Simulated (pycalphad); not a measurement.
An equivalent pycalphad script:

```python
from pycalphad import Database, equilibrium, calculate, variables as v
import numpy as np
db = Database('COST507.tdb')
comps = ['AL', 'MG', 'CR', 'VA']
phases = ['AL11CR2', 'AL13CR2', 'AL4CR', 'AL8CR5_H', 'AL8CR5_L', 'AL9CR4_H', 'AL9CR4_L', 'ALCR2', 'ALMG_BETA', 'ALMG_EPS', 'ALMG_GAMMA', 'BCC_A2', 'FCC_A1', 'HCP_A3', 'LIQUID']
eq = equilibrium(db, comps, phases, {v.X('MG'): 0.0246, v.X('CR'): 0.011, v.T: np.arange(1650, 349, -40), v.P: 101325, v.N: 1}, output=['HM', 'SM'])
```

Source of the numbers: pycalphad with the COST 507 light-alloy database (1999); pressure 1 atm. No gas phase is included, though pure Mg would boil below 1650 K. The database dates from 1999; later assessments differ in places, in temperatures and in the compounds included. The system is extrapolated from its subsystems; higher-order compounds may be missing. Phase fractions are per mole of atoms. Kinetics are ignored, which matters at the lower temperatures.

Results at three of the temperatures:

```
T = 1490.00 K, P = 101325 Pa, N = 1 mol of atoms
G = -84532 J/mol, H = 46055 J/mol, S = 87.64 J/(mol K)  (SER reference)
chemical potentials (J/mol): Al -82553, Mg -132231, Cr -151413
phase             fraction      x(Al)      x(Mg)      x(Cr)
LIQUID              1.0000     0.9644     0.0246     0.0110
```

```
T = 1410.00 K, P = 101325 Pa, N = 1 mol of atoms
G = -77591 J/mol, H = 43504 J/mol, S = 85.88 J/(mol K)  (SER reference)
chemical potentials (J/mol): Al -75695, Mg -123112, Cr -141971
phase             fraction      x(Al)      x(Mg)      x(Cr)
LIQUID              1.0000     0.9644     0.0246     0.0110
```

```
T = 890.00 K, P = 101325 Pa, N = 1 mol of atoms
G = -36889 J/mol, H = 16031 J/mol, S = 59.46 J/(mol K)  (SER reference)
chemical potentials (J/mol): Al -35488, Mg -60597, Cr -106662
phase             fraction      x(Al)      x(Mg)      x(Cr)
FCC_A1              0.9319     0.9715     0.0264     0.0021
AL13CR2             0.0681     0.8667       none     0.1333
```

Changes of the phase set, refined by bisection:

```json
[
 {"T (K)": "1072.0", "phases above": "LIQUID", "phases below": "AL11CR2 + LIQUID"},
 {"T (K)": "1021.9", "phases above": "AL11CR2 + LIQUID", "phases below": "AL11CR2 + AL13CR2 + LIQUID"},
 {"T (K)": "1021.8", "phases above": "AL11CR2 + AL13CR2 + LIQUID", "phases below": "AL13CR2 + LIQUID"},
 {"T (K)": "922.5", "phases above": "AL13CR2 + LIQUID", "phases below": "AL13CR2 + FCC_A1 + LIQUID"},
 {"T (K)": "895.4", "phases above": "AL13CR2 + FCC_A1 + LIQUID", "phases below": "AL13CR2 + FCC_A1"},
 {"T (K)": "432.9", "phases above": "AL13CR2 + FCC_A1", "phases below": "AL13CR2 + ALMG_BETA + FCC_A1"}
]
```

Database names, with the compositions (at.%) that they take in these runs: AL11CR2: Al 85 Cr 15; AL13CR2: Al 87 Cr 13; ALMG_BETA: Al 61 Mg 39. FCC_A1 is fcc. An entry "none" or "no" means that the model of the phase leaves that element out.
